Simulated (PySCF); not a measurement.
Gas-phase reaction: GeCl₂ + GeH₄ → 2 GeHCl + 2 H

Energies from PySCF (xtb for GFN2), thermal terms from the rigid-rotor harmonic-oscillator model, ideal gas at 1 bar. † marks an energy on the PBE0/def2-TZVP geometry and frequencies; other levels use their own. MP2 freezes the core. Open shells (unrestricted): H (multiplicity 2); the rest are closed-shell singlets. GFN2 has no spin-polarisation term. B3LYP is the form with VWN-RPA correlation. Ge: all electrons, no relativistic terms. GeHCl: computed as isolated molecules; such fragments, hydroxides, amides, oligomers or adducts are transient or little studied in the gas. MP2 isn't extrapolated to the basis-set limit; its ΔH°(298 K) is 599.8 kJ in def2-SVP and 616.9 kJ in def2-TZVPP. The harmonic model lacks anharmonicity and excited electronic states, which grow with temperature; levels with a mode under 35 cm⁻¹ are left out.

ΔH° and ΔS° at 298 K: B3LYP/def2-TZVP† 607 kJ, 245 J/K; GFN2-xTB 591 kJ, 246 J/K; HF/def2-TZVP† 504 kJ, 245 J/K; MP2/def2-SVP† 600 kJ, 245 J/K; ωB97X-V/def2-TZVP† 624 kJ, 245 J/K.

**Question.** With the heat capacities included, give log10 K (1 bar) at 500, 800, 1400, 2000, 2500 K from B3LYP/def2-TZVP†, GFN2-xTB, HF/def2-TZVP†, MP2/def2-SVP†, ωB97X-V/def2-TZVP†.

**Answer.** 
```tsv
T (K)	B3LYP/def2-TZVP†	GFN2-xTB	HF/def2-TZVP†	MP2/def2-SVP†	ωB97X-V/def2-TZVP†
500	-50.5	-48.8	-39.7	-49.7	-52.2
800	-26.4	-25.3	-19.7	-25.9	-27.5
1400	-9.1	-8.4	-5.3	-8.9	-9.7
2000	-2.2	-1.7	0.5	-2.0	-2.6
2500	1.0	1.5	3.2	1.2	0.7
```
